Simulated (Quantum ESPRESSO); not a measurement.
Density of states of Mg6BiB (P1, 8 atoms in the cell).

```yaml
crystal:
  lattice:
    - [4.50790, 0.00000, 0.00000]
    - [0.00000, 3.01040, 6.61857]
    - [0.00000, -3.01040, 6.61857]
  atoms:
    - { symbol: Mg, position: [0.00677, 0.81362, 0.30214] }
    - { symbol: Mg, position: [0.00980, 0.29423, 0.81212] }
    - { symbol: Mg, position: [0.97499, 0.32813, 0.31653] }
    - { symbol: Mg, position: [0.51328, 0.68735, 0.12542] }
    - { symbol: Mg, position: [0.50978, 0.12507, 0.67936] }
    - { symbol: Mg, position: [0.49537, 0.18867, 0.17463] }
    - { symbol: B, position: [0.00477, 0.91115, 0.92109] }
    - { symbol: Bi, position: [0.48525, 0.65178, 0.66870] }
```

Method of the run: PBEsol, SSSP 1.1.2 efficiency (PBE) pseudopotentials (plane waves; Quantum ESPRESSO 7.5).

SCF settings: ecutwfc = 40 Ry; ecutrho = 320 Ry; occupations = smearing; smearing = gaussian; degauss = 0.019992 Ry; input_dft = pbesol; potentials = {Mg: Mg.pbe-n-kjpaw_psl.0.3.0.UPF, B: b_pbe_v1.4.uspp.F.UPF, Bi: Bi_pbe_v1.uspp.F.UPF}; K_POINTS = automatic 4 3 3 1 1 1; conv_thr = 1e-10 Ry; mixing_beta = 0.5. Keys of the DOS step: nscf.calculation = nscf; nscf.verbosity = high; nscf.occupations = tetrahedra; nscf.nbnd = 25; nscf.startingwfc = random; nscf.diago_thr_init = 1e-06; nscf.diagonalization = cg; nscf.K_POINTS = automatic 8 6 6 0 0 0; projwfc.x.filpdos = pdos; projwfc.x.DeltaE = 0.05 eV; projwfc.x.ngauss = 0; projwfc.x.degauss = 0.01 Ry.

The starting cell comes from a database of computed structures (which also holds hypothetical and non-ambient phases and stackings), without a prior relaxation at this level. Its atoms were displaced at random from the sites of space group no. 38. Spin-orbit coupling is off.

Total DOS (both spins), as means of the tabulated values in each energy bin; the zero is the program's Fermi level or highest filled level, and the curve is cut to this window:

```
E (eV) | states/eV/cell
    -7.80 |  0.07
    -7.40 | ############# 1.94
    -7.00 | ############# 1.93
    -6.60 | ####### 1.06
    -6.20 |  0.01
    -5.80 | ## 0.36
    -5.40 | ###### 0.91
    -5.00 | ######### 1.35
    -4.60 | #################### 2.96
    -4.20 | ####################### 3.36
    -3.80 | ################## 2.62
    -3.40 | ################# 2.52
    -3.00 | ################### 2.84
    -2.60 | #################### 2.92
    -2.20 | ######################## 3.64
    -1.80 | ########################## 3.89
    -1.40 | ########################## 3.82
    -1.00 | ######################### 3.68
    -0.60 | ################### 2.78
    -0.20 | ##################### 3.07
     0.20 | ############### 2.23
     0.60 | ##################### 3.13
     1.00 | ######################## 3.60
     1.40 | ########################## 3.89
     1.80 | ############################## 4.47
     2.20 | ######################### 3.78
     2.60 | ########################### 4.08
```

Around zero the curve holds about 2.8 states/eV/cell.
